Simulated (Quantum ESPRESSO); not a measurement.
Cs₃BiBr₆, space group Fm-3m (No. 225):

```xyz
10
Lattice="0.0000 6.2893 6.2893 6.2893 0.0000 6.2893 6.2893 6.2893 0.0000" Properties=species:S:1:pos:R:3 pbc="T T T"
Cs     9.4340     9.4340     9.4340
Cs     3.1447     3.1447     3.1447
Cs     6.2893     6.2893     6.2893
Bi     0.0000     0.0000     0.0000
Br     2.8716     6.2893     6.2893
Br     9.7071     6.2893     6.2893
Br     6.2893     2.8716     6.2893
Br     6.2893     9.7071     6.2893
Br     6.2893     6.2893     2.8716
Br     6.2893     6.2893     9.7071
```
The geometry is a computed Materials Project entry, not a measured one. It is Cs3BiBr6 in Fm-3m; whether this form has been observed was not checked. Stability against distortions was not tested.

| site | Wyckoff letter | site symmetry |
|---|---|---|
| Cs1 | c | -43m |
| Cs2 | b | m-3m |
| Bi | a | m-3m |
| Br | e | 4mm |

Cores are frozen. Against all-electron runs on small test molecules, this scheme's |Vzz| missed by −5 % on Br.

Task: Where does symmetry force the field gradient to vanish or to be axial, and what does a PBE PAW density (pw.x of a modified build of Quantum ESPRESSO, JTH datasets) with the all-electron reconstruction of Petrilli and co-workers give?

Result: 
```csv
site,by symmetry,Vzz (a.u.),η_Q
Cs1,vanishes (cubic site),0,–
Cs2,vanishes (cubic site),0,–
Bi,vanishes (cubic site),0,–
Br,"axial, η = 0 (an axis of order 3 or more)",2.025,0.00
```
